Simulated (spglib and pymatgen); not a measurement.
**LiGa(SiO3)2 in C2/c**

Space group C2/c (No. 15); a = 9.7376 Å, b = 8.7102 Å, c = 5.3401 Å, α = γ = 90.00°, β = 110.82°

```json
[
 {"atom": "Li", "site": "4e", "symmetry": "2", "x": "0.0000", "y": "0.2585", "z": "0.2500"},
 {"atom": "Ga", "site": "4e", "symmetry": "2", "x": "0.0000", "y": "0.1014", "z": "0.7500"},
 {"atom": "Si", "site": "8f", "symmetry": "1", "x": "0.2965", "y": "0.0906", "z": "0.2624"},
 {"atom": "O", "site": "8f", "symmetry": "1", "x": "0.3554", "y": "0.0005", "z": "0.5514"},
 {"atom": "O", "site": "8f", "symmetry": "1", "x": "0.1139", "y": "0.0844", "z": "0.1440"},
 {"atom": "O", "site": "8f", "symmetry": "1", "x": "0.3675", "y": "0.2597", "z": "0.3285"}
]
```

**Question.** Expand the sites to the full conventional cell.

**Answer.** 40 atoms, in fractional coordinates:

| atom | x | y | z |
|---|---|---|---|
| Li | 0.0000 | 0.2585 | 0.2500 |
| Li | 0.0000 | 0.7415 | 0.7500 |
| Li | 0.5000 | 0.2415 | 0.7500 |
| Li | 0.5000 | 0.7585 | 0.2500 |
| Ga | 0.0000 | 0.1014 | 0.7500 |
| Ga | 0.0000 | 0.8986 | 0.2500 |
| Ga | 0.5000 | 0.3986 | 0.2500 |
| Ga | 0.5000 | 0.6014 | 0.7500 |
| Si | 0.2035 | 0.4094 | 0.7376 |
| Si | 0.2035 | 0.5906 | 0.2376 |
| Si | 0.2965 | 0.0906 | 0.2624 |
| Si | 0.2965 | 0.9094 | 0.7624 |
| Si | 0.7035 | 0.0906 | 0.2376 |
| Si | 0.7035 | 0.9094 | 0.7376 |
| Si | 0.7965 | 0.4094 | 0.7624 |
| Si | 0.7965 | 0.5906 | 0.2624 |
| O | 0.1446 | 0.4995 | 0.4486 |
| O | 0.1446 | 0.5005 | 0.9486 |
| O | 0.3554 | 0.0005 | 0.5514 |
| O | 0.3554 | 0.9995 | 0.0514 |
| O | 0.6446 | 0.0005 | 0.9486 |
| O | 0.6446 | 0.9995 | 0.4486 |
| O | 0.8554 | 0.4995 | 0.0514 |
| O | 0.8554 | 0.5005 | 0.5514 |
| O | 0.1139 | 0.0844 | 0.1440 |
| O | 0.1139 | 0.9156 | 0.6440 |
| O | 0.3861 | 0.4156 | 0.8560 |
| O | 0.3861 | 0.5844 | 0.3560 |
| O | 0.6139 | 0.4156 | 0.6440 |
| O | 0.6139 | 0.5844 | 0.1440 |
| O | 0.8861 | 0.0844 | 0.3560 |
| O | 0.8861 | 0.9156 | 0.8560 |
| O | 0.1325 | 0.2403 | 0.6715 |
| O | 0.1325 | 0.7597 | 0.1715 |
| O | 0.3675 | 0.2597 | 0.3285 |
| O | 0.3675 | 0.7403 | 0.8285 |
| O | 0.6325 | 0.2597 | 0.1715 |
| O | 0.6325 | 0.7403 | 0.6715 |
| O | 0.8675 | 0.2403 | 0.8285 |
| O | 0.8675 | 0.7597 | 0.3285 |

The structure is the DFT-relaxed one (GGA, GGA+U or r2SCAN) of Materials Project entry mp-6745. Worked out with spglib and pymatgen to 0.01 Å.
